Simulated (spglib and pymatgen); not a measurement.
```cif
data_Bi12Nd16
_chemical_formula_sum 'Nd16 Bi12'
_space_group_name_H-M_alt 'I-43d'
_space_group_IT_number 220
_space_group_name_Hall 'I -4bd 2c 3'
_cell_length_a 9.67897
_cell_length_b 9.67897
_cell_length_c 9.67897
_cell_angle_alpha 90.000
_cell_angle_beta 90.000
_cell_angle_gamma 90.000
loop_
_atom_site_label
_atom_site_type_symbol
_atom_site_symmetry_multiplicity
_atom_site_Wyckoff_symbol
_atom_site_fract_x
_atom_site_fract_y
_atom_site_fract_z
_atom_site_occupancy
Nd1 Nd 16 c 0.17902 0.17902 0.17902 1
Bi1 Bi 12 b 0.12500 0.50000 0.25000 1
```

### Question
Decompose the zone-centre vibrations into irreducible representations and say which are IR or Raman active.

### Answer
Point group -43m, 14 atoms in the primitive cell, 42 modes. Γ = A1 + 2A2 + 3E + 5T1 + 6T2. Acoustic: T2. IR active: 5T2. Raman active: A1 + 3E + 5T2. Silent: 2A2 + 5T1. (Labels as in phonopy's character tables, standard setting.)

The structure is the DFT-relaxed one (GGA, GGA+U or r2SCAN) of Materials Project entry mp-23175. Analysis: spglib and pymatgen, 0.01 Å.
